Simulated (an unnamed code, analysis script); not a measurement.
# FeSb: which texture of moments is lowest, part 2 of 2

Do the moments of FeSb prefer to cant? Several patterns are started on spinors.

unnamed code; PBE, PAW set soft_1.

So far, largest spin moment in the atom's sphere (μB): step 2 (starting state) 1.58; step 4 (start: ferro) 1.60.

The database entry behind the starting cell differs from later determinations by our own check (0.1 to 0.3 % short, probably kX units), so it need not match the best structure at ambient conditions.

## Step 5: Start: random 1

Level of this step: unnamed-code DFT on spinors from a typed pattern of moment directions; PBE, PAW set soft_1; PAW set soft_1 (unnamed code).

Random directions favour no pattern, so the moments can find one that was not thought of.

input.yaml reads:

```yaml
crystal:
  lattice:
    - [4.06, 0.0, 0.0]
    - [-2.03, 3.5160631394, 0.0]
    - [0.0, 0.0, 10.26]
  atoms:
    - { symbol: Fe, position: [0.0, 0.0, 0.0], spin: 1.6, spin_axis: [-0.129171, -0.943729, -0.30445] }
    - { symbol: Fe, position: [0.0, 0.0, 0.5], spin: 1.6, spin_axis: [-0.046803, -0.106277, -0.993234] }
    - { symbol: Fe, position: [0.0, 0.0, 0.25], spin: 1.6, spin_axis: [0.853363, -0.357207, -0.379703] }
    - { symbol: Fe, position: [0.0, 0.0, 0.75], spin: 1.6, spin_axis: [0.360496, 0.688827, 0.628935] }
    - { symbol: Sb, position: [0.3333333333, 0.6666666667, 0.125] }
    - { symbol: Sb, position: [0.3333333333, 0.6666666667, 0.625] }
    - { symbol: Sb, position: [0.6666666667, 0.3333333333, 0.375] }
    - { symbol: Sb, position: [0.6666666667, 0.3333333333, 0.875] }
kpoints:
  mp_grid: { grid: [11, 11, 4] }
hamiltonian:
  xc: pbe
  pseudopotentials: { kind: paw, paw: { folder: soft_1 } }
scf:
  occupations: { method: fermi_dirac, width: 0.05 }
  max_iter: 120
  convergence: { dr2_threshold: 1.0e-08 }
  lower_state_search: "off"
basis:
  ecutwfc: 420.0
magnetization:
  noncollinear: true
output:
  write_density: true
  write_potential: true
  elf: true
  volumetric_format: npy
```

Launch:

```console
$ dft run input.yaml --threads 2 --pin off --max-ram 5632MiB --backend cpu --events-out ev --progress --plain --runs-dir out
```

Numbers of over 12 decimals in the logs are rounded to 6 here.

What it wrote:

```text
[...]
Crystal: 8 atoms, lattice volume = 146.464 Å³
Basis set: ecut = 420 eV, 2867 PW (Γ)
Bands: 150, of which v1, the nominal top of the filled ones, is band 124 counted from 1 (123 counted from 0)
Symmetry: 6 space group operations
[...]
k-points: 104 of 484
[...]
Starting moments: Σ|m| = 6.4 μB on 4 of 8 sites
[...]
k-point 0: bands = [... 120 lower, 15.0472, 15.0472, 15.0528, 15.0528, 15.1045, 15.1045, 15.1892, 15.3285, ... 22 higher]
  k-point 1: bands = [... 120 lower, 14.8527, 15.0400, 15.1710, 15.2794, 15.2794, 15.7241, 15.7241, 15.7487, ... 22 higher]
  k-point 2: bands = [... 120 lower, 14.7244, 14.7244, 15.6100, 15.6100, 15.7725, 15.7725, 15.7725, 15.7725, ... 22 higher]
  k-point 103: bands = [... 120 lower, 13.8152, 14.0768, 14.0840, 14.1111, 14.1914, 14.1986, 14.3602, 14.4670, ... 22 higher]
[key lines of the parts left out:]
SCF converged after 51 iterations
Magnetization: |M| = 5.8867 μB,  M = (+4.5314, -1.8360, -3.2786) μB
Free energy (F): -43859.916138 eV
Fermi energy:    14.415350 eV
```

Wall time 18 min (2 threads of Arm Neoverse V2, shared host); peak memory 3.2 GiB; 37 min of CPU time.

It ends ferromagnetic; the largest site carries 1.60 μB.

Spin moment in the atom's sphere by atom:

```csv
atom,x (μB),y (μB),z (μB),size
Fe1,1.23,-0.50,-0.89,1.60
Fe2,1.23,-0.50,-0.89,1.60
Fe3,1.23,-0.50,-0.89,1.60
Fe4,1.23,-0.50,-0.89,1.60
Sb5,-0.05,0.02,0.04,0.07
Sb6,-0.05,0.02,0.04,0.07
Sb7,-0.05,0.02,0.04,0.07
Sb8,-0.05,0.02,0.04,0.07
```

## Step 6: Start: random 2

input.yaml, the sections that differ from step 5:

```yaml
crystal:
  lattice:
    - [4.06, 0.0, 0.0]
    - [-2.03, 3.5160631394, 0.0]
    - [0.0, 0.0, 10.26]
  atoms:
    - { symbol: Fe, position: [0.0, 0.0, 0.0], spin: 1.6, spin_axis: [-0.230838, -0.114683, 0.96621] }
    - { symbol: Fe, position: [0.0, 0.0, 0.5], spin: 1.6, spin_axis: [-0.448699, -0.719899, -0.529542] }
    - { symbol: Fe, position: [0.0, 0.0, 0.25], spin: 1.6, spin_axis: [0.95946, -0.262087, -0.10367] }
    - { symbol: Fe, position: [0.0, 0.0, 0.75], spin: 1.6, spin_axis: [0.539094, -0.747281, 0.388521] }
    - { symbol: Sb, position: [0.3333333333, 0.6666666667, 0.125] }
    - { symbol: Sb, position: [0.3333333333, 0.6666666667, 0.625] }
    - { symbol: Sb, position: [0.6666666667, 0.3333333333, 0.375] }
    - { symbol: Sb, position: [0.6666666667, 0.3333333333, 0.875] }
# kpoints, hamiltonian, scf, basis, magnetization: as in step 5
# output: removed
```

What it wrote:

```text
[...]
Crystal: 8 atoms, lattice volume = 146.464 Å³
Basis set: ecut = 420 eV, 2867 PW (Γ)
Bands: 150, of which v1, the nominal top of the filled ones, is band 124 counted from 1 (123 counted from 0)
Symmetry: 6 space group operations
[...]
k-points: 104 of 484
[...]
Starting moments: Σ|m| = 6.4 μB on 4 of 8 sites
[...]
site 5: m = (-0.0273, +0.0590, -0.0214) μB, |m| = 0.0684 μB  (R = 1.10 Å)
  site 6: m = (-0.0273, +0.0590, -0.0214) μB, |m| = 0.0684 μB  (R = 1.10 Å)
  site 7: m = (-0.0273, +0.0590, -0.0214) μB, |m| = 0.0684 μB  (R = 1.10 Å)
Free energy (F): -43859.916138 eV
[...]
Internal energy: -43859.835033 eV  (E = F + TS)
E sigma→0 (E₀):  -43859.875586 eV
Entropy (-TS):   -0.081106 eV (-10.138 meV/atom)
Fermi energy:    14.415354 eV
[...]
[key lines of the parts left out:]
SCF converged after 61 iterations
Magnetization: |M| = 5.8867 μB,  M = (+2.3463, -5.0760, +1.8391) μB
```

The job ended after 18 min (2 threads; peak memory 3.2 GiB).

It ends ferromagnetic; the largest site carries 1.60 μB.

Spin moment in the atom's sphere by atom:

```csv
atom,x (μB),y (μB),z (μB),size
Fe1,0.64,-1.38,0.50,1.60
Fe2,0.64,-1.38,0.50,1.60
Fe3,0.64,-1.38,0.50,1.60
Fe4,0.64,-1.38,0.50,1.60
Sb5,-0.03,0.06,-0.02,0.07
Sb6,-0.03,0.06,-0.02,0.07
Sb7,-0.03,0.06,-0.02,0.07
Sb8,-0.03,0.06,-0.02,0.07
```

## Step 7: Start: collinear +-+-

input.yaml, the sections that differ from step 6:

```yaml
crystal:
  lattice:
    - [4.06, 0.0, 0.0]
    - [-2.03, 3.5160631394, 0.0]
    - [0.0, 0.0, 10.26]
  atoms:
    - { symbol: Fe, position: [0.0, 0.0, 0.0], spin: 1.6, spin_axis: [0.0, 0.0, 1.0] }
    - { symbol: Fe, position: [0.0, 0.0, 0.5], spin: 1.6, spin_axis: [0.0, 0.0, -1.0] }
    - { symbol: Fe, position: [0.0, 0.0, 0.25], spin: 1.6, spin_axis: [0.0, 0.0, 1.0] }
    - { symbol: Fe, position: [0.0, 0.0, 0.75], spin: 1.6, spin_axis: [0.0, 0.0, -1.0] }
    - { symbol: Sb, position: [0.3333333333, 0.6666666667, 0.125] }
    - { symbol: Sb, position: [0.3333333333, 0.6666666667, 0.625] }
    - { symbol: Sb, position: [0.6666666667, 0.3333333333, 0.375] }
    - { symbol: Sb, position: [0.6666666667, 0.3333333333, 0.875] }
# kpoints, hamiltonian, scf, basis, magnetization: as in step 6
```

What it wrote:

```text
[...]
Crystal: 8 atoms, lattice volume = 146.464 Å³
Basis set: ecut = 420 eV, 2867 PW (Γ)
Bands: 150, of which v1, the nominal top of the filled ones, is band 124 counted from 1 (123 counted from 0)
Symmetry: 24 space group operations + 24 with time reversal
[...]
k-points: 48 of 484 (time reversal used)
[...]
Starting moments: Σ|m| = 6.4 μB on 4 of 8 sites
[...]
site 5: m = (+0.0000, +0.0000, +0.0490) μB, |m| = 0.0490 μB  (R = 1.10 Å)
  site 6: m = (+0.0000, +0.0000, -0.0000) μB, |m| = 0.0000 μB  (R = 1.10 Å)
  site 7: m = (+0.0000, +0.0000, +0.0000) μB, |m| = 0.0000 μB  (R = 1.10 Å)
Free energy (F): -43859.705232 eV
[...]
Internal energy: -43859.631521 eV  (E = F + TS)
E sigma→0 (E₀):  -43859.668377 eV
Entropy (-TS):   -0.073711 eV (-9.214 meV/atom)
Fermi energy:    14.473857 eV
[...]
[key lines of the parts left out:]
SCF converged after 17 iterations
Magnetization: |M| = 0.0000 μB,  M = (+0.0000, +0.0000, -0.0000) μB
```

Run time: 2.7 min. Hardware: 2 threads; peak memory 1.8 GiB; 5.3 min of CPU time.

It ends antiferromagnetic; the largest site carries 1.59 μB.

Spin moment in the atom's sphere by atom:

```csv
atom,x (μB),y (μB),z (μB),size
Fe1,0.00,0.00,1.59,1.59
Fe2,0.00,0.00,-1.59,1.59
Fe3,0.00,0.00,1.59,1.59
Fe4,0.00,0.00,-1.59,1.59
Sb5,0.00,0.00,-0.05,0.05
Sb6,0.00,0.00,0.05,0.05
Sb7,0.00,0.00,0.00,0.00
Sb8,0.00,0.00,0.00,0.00
```

## Step 8: Start: 90 degrees in a plane

input.yaml, the sections that differ from step 7:

```yaml
crystal:
  lattice:
    - [4.06, 0.0, 0.0]
    - [-2.03, 3.5160631394, 0.0]
    - [0.0, 0.0, 10.26]
  atoms:
    - { symbol: Fe, position: [0.0, 0.0, 0.0], spin: 1.6, spin_axis: [1.0, 0.0, 0.0] }
    - { symbol: Fe, position: [0.0, 0.0, 0.5], spin: 1.6, spin_axis: [0.0, 1.0, 0.0] }
    - { symbol: Fe, position: [0.0, 0.0, 0.25], spin: 1.6, spin_axis: [-1.0, 0.0, 0.0] }
    - { symbol: Fe, position: [0.0, 0.0, 0.75], spin: 1.6, spin_axis: [0.0, -1.0, 0.0] }
    - { symbol: Sb, position: [0.3333333333, 0.6666666667, 0.125] }
    - { symbol: Sb, position: [0.3333333333, 0.6666666667, 0.625] }
    - { symbol: Sb, position: [0.6666666667, 0.3333333333, 0.375] }
    - { symbol: Sb, position: [0.6666666667, 0.3333333333, 0.875] }
# kpoints, hamiltonian, scf, basis, magnetization: as in step 7
```

What it wrote:

```text
[...]
Crystal: 8 atoms, lattice volume = 146.464 Å³
Basis set: ecut = 420 eV, 2867 PW (Γ)
Bands: 150, of which v1, the nominal top of the filled ones, is band 124 counted from 1 (123 counted from 0)
Symmetry: 24 space group operations + 24 with time reversal
[...]
k-points: 48 of 484 (time reversal used)
[...]
Starting moments: Σ|m| = 6.4 μB on 4 of 8 sites
[...]
site 5: m = (+0.0000, -0.0000, -0.0000) μB, |m| = 0.0000 μB  (R = 1.10 Å)
  site 6: m = (+0.0347, -0.0347, -0.0000) μB, |m| = 0.0490 μB  (R = 1.10 Å)
  site 7: m = (-0.0347, +0.0347, +0.0000) μB, |m| = 0.0490 μB  (R = 1.10 Å)
Free energy (F): -43859.705232 eV
[...]
Internal energy: -43859.631522 eV  (E = F + TS)
E sigma→0 (E₀):  -43859.668377 eV
Entropy (-TS):   -0.073710 eV (-9.214 meV/atom)
Fermi energy:    14.473872 eV
[...]
[key lines of the parts left out:]
SCF converged after 25 iterations
Magnetization: |M| = 0.0000 μB,  M = (+0.0000, -0.0000, -0.0000) μB
```

Run time: 4.2 min. Hardware: 2 threads; peak memory 1.9 GiB; 8.4 min of CPU time.

It ends antiferromagnetic; the largest site carries 1.59 μB.

## Step 9: Start: tetrahedral

input.yaml, the sections that differ from step 8:

```yaml
crystal:
  lattice:
    - [4.06, 0.0, 0.0]
    - [-2.03, 3.5160631394, 0.0]
    - [0.0, 0.0, 10.26]
  atoms:
    - { symbol: Fe, position: [0.0, 0.0, 0.0], spin: 1.6, spin_axis: [0.57735, 0.57735, 0.57735] }
    - { symbol: Fe, position: [0.0, 0.0, 0.5], spin: 1.6, spin_axis: [0.57735, -0.57735, -0.57735] }
    - { symbol: Fe, position: [0.0, 0.0, 0.25], spin: 1.6, spin_axis: [-0.57735, 0.57735, -0.57735] }
    - { symbol: Fe, position: [0.0, 0.0, 0.75], spin: 1.6, spin_axis: [-0.57735, -0.57735, 0.57735] }
    - { symbol: Sb, position: [0.3333333333, 0.6666666667, 0.125] }
    - { symbol: Sb, position: [0.3333333333, 0.6666666667, 0.625] }
    - { symbol: Sb, position: [0.6666666667, 0.3333333333, 0.375] }
    - { symbol: Sb, position: [0.6666666667, 0.3333333333, 0.875] }
# kpoints, hamiltonian, scf, basis, magnetization: as in step 8
```

What it wrote:

```text
[...]
Crystal: 8 atoms, lattice volume = 146.464 Å³
Basis set: ecut = 420 eV, 2867 PW (Γ)
Bands: 150, of which v1, the nominal top of the filled ones, is band 124 counted from 1 (123 counted from 0)
Symmetry: 24 space group operations + 24 with time reversal
[...]
k-points: 78 of 484
[...]
Starting moments: Σ|m| = 6.4 μB on 4 of 8 sites
[...]
site 5: m = (+0.0000, +0.0345, +0.0000) μB, |m| = 0.0345 μB  (R = 1.10 Å)
  site 6: m = (+0.0000, -0.0000, +0.0345) μB, |m| = 0.0345 μB  (R = 1.10 Å)
  site 7: m = (-0.0000, +0.0000, -0.0345) μB, |m| = 0.0345 μB  (R = 1.10 Å)
Free energy (F): -43859.639986 eV
[...]
Internal energy: -43859.555297 eV  (E = F + TS)
E sigma→0 (E₀):  -43859.597642 eV
Entropy (-TS):   -0.084690 eV (-10.586 meV/atom)
Fermi energy:    14.464231 eV
[...]
[key lines of the parts left out:]
SCF converged after 25 iterations
Magnetization: |M| = 0.0000 μB,  M = (-0.0000, +0.0000, +0.0000) μB
```

Elapsed: 6.7 min, on 2 threads; peak memory 2.6 GiB; 13 min of CPU time.

It ends coplanar compensated; the largest site carries 1.53 μB.

## Step 10: Side runs that gave no result

| changed | outcome |
| --- | --- |
| magnetization | cut off at the time limit |

## Step 11: Ranking

The last two columns average e·e over the pairs of the two nearest shells of magnetic atoms: 1 is parallel, −1 opposed.

The states reached:

```csv
start,final state,energy (meV/magnetic atom),net moment (μB/cell),mean moment (μB),least moment (μB),typed angles to the first (deg),final angles to the first (deg),triple product of the first three,"mean cosine, nearest magnetic neighbours",second shell
ferro,ferromagnetic,0,5.887,1.595,1.595,0 0 0,0 0 0,0,1,1
random 1,ferromagnetic,0,5.887,1.595,1.595,66 70 153,0 0 0,0,1,1
random 2,ferromagnetic,0,5.887,1.595,1.595,109 107 70,0 0 0,0,1,1
collinear +-+-,antiferromagnetic,52.73,0,1.593,1.593,180 0 180,180 0 180,0,0,1
90 degrees in a plane,antiferromagnetic,52.73,0,1.593,1.593,90 180 90,180 180 0,0,0,1
tetrahedral,coplanar compensated,69.04,0,1.528,1.528,109 109 109,180 90 90,1.00e-4,0,1
```

## Step 12: What came out

```
lowest state found                                    : ferromagnetic
mean cosine between nearest magnetic neighbours there : 1.0
net moment of the lowest state                        : 5.89 μB a cell
mean moment in the lowest state                       : 1.60 μB
```

In words: The lowest state found is ferromagnetic, reached from the start «ferro», 52.7 meV a magnetic atom under the next one (antiferromagnetic). 3 of the 6 converged starts end within 0.1 meV of the lowest. 4 starts left the typed angles, so their energies belong to the state reached. Without spin–orbit coupling only the angles between moments count. Only the listed patterns were tried. The 6 spinor runs took 53 min of wall time, added up. Energies are free energies at a smearing of 0.05 eV, and with partly filled levels differences shift, at times strongly, as the smearing goes to zero. In doubt: the program's search for lower states was switched off, so a lower magnetic state than those reached may exist.

[Logs and program files are shortened in this print: banners, set-up blocks, solver, clock and traceback lines can be left out without a mark of their own.]

[Logs are printed without paths, hosts, clocks, repeated set-up lines and the standing remarks that a program may print on its own settings, such as how far it seeks lower states.]

[Hosts, paths, dates, database ids (printed as entryN), source tags and the programs' standing remarks are cut or masked in the printed files.]
